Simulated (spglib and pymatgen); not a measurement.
Space group P6/mmm (No. 191); a = b = 5.6931 Å, c = 9.1707 Å, α = β = 90.00°, γ = 120.00°

```
atom  site  symmetry       x       y       z
----  ----  --------  ------  ------  ------
Tb      1a     6/mmm  0.0000  0.0000  0.0000
Mn      6i       2mm  0.5000  0.5000  0.2468
Sn      2c      -6m2  0.3333  0.6667  0.0000
Sn      2d      -6m2  0.3333  0.6667  0.5000
Sn      2e       6mm  0.0000  0.0000  0.3360
```

Task: Decompose the zone-centre vibrations into irreducible representations and say which are IR or Raman active.

Result: Point group 6/mmm, 13 atoms in the primitive cell, 39 modes. Γ = 2A1g + 3B1g + B2g + 3E1g + 3E2g + 5A2u + B1u + B2u + 6E1u + E2u. Acoustic: A2u + E1u. IR active: 4A2u + 5E1u. Raman active: 2A1g + 3E1g + 3E2g. Silent: 3B1g + B2g + B1u + B2u + E2u. (Labels as in phonopy's character tables, standard setting.)

Task: Can this crystal be polar, piezoelectric or chiral, and how many independent tensor components has it?

Result: 
```
Quantity                                                                                Value
------------------------  -------------------------------------------------------------------
Point group                                                                             6/mmm
Centre of inversion                                                                       yes
Chiral (Sohncke) group                                                                     no
Spontaneous polarisation                                                            forbidden
Dielectric tensor                                       2 independent; non-zero ε11, ε22, ε33
Piezoelectric tensor                                                                 all zero
Elastic tensor            5 independent; non-zero C11, C12, C13, C22, C23, C33, C44, C55, C66
```

(Cartesian frame: a along x, b in the xy plane; Voigt indices.)

The structure is the DFT-relaxed one (GGA, GGA+U or r2SCAN) of Materials Project entry mp-20780. (spglib and pymatgen; tolerance 0.01 Å.)
